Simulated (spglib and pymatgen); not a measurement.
An unreduced description of a crystal follows.

```xyz
10
Lattice="3.4812 0.0000 -11.4684 -3.4812 0.0000 0.0000 -1.7406 3.0148 0.0000" Properties=species:S:1:pos:R:3 pbc="T T T"
Al    -1.6155     1.1619    -5.7991
Al    -3.3561     2.1669    -4.0614
Al     0.1251     0.1570    -2.0632
Al    -3.3561     2.1669    -0.0649
Al     0.1251     0.1570    -7.7973
Al     1.8657     1.1619    -9.7956
B      0.1251     0.1570    -4.9303
B      0.1251     0.1570   -10.6644
C     -1.6155     1.1619    -7.7973
C     -3.3561     2.1669    -2.0632
```

Question: Find the space group, the conventional cell and the occupied Wyckoff positions.

Answer: Hexagonal, point group 6/mmm, Pearson symbol hP10; the primitive cell holds 10 atoms. Sites, in one of the equivalent choices of origin:

Space group P6₃/mmc (No. 194); a = 3.4812 Å, b = 3.4812 Å, c = 11.4684 Å, α = 90.00°, β = 90.00°, γ = 120.00°

```json
[
 {"atom": "Al", "site": "4f", "symmetry": "3m.", "x": "0.3333", "y": "0.6667", "z": "0.0758"},
 {"atom": "Al", "site": "2b", "symmetry": "-6m2", "x": "0.0000", "y": "0.0000", "z": "0.2500"},
 {"atom": "B", "site": "2a", "symmetry": "-3m.", "x": "0.0000", "y": "0.0000", "z": "0.0000"},
 {"atom": "C", "site": "2c", "symmetry": "-6m2", "x": "0.3333", "y": "0.6667", "z": "0.2500"}
]
```

Coordinates from mp-1228446 of the Materials Project (computed, not measured). By spglib and pymatgen, symprec 0.01 Å.
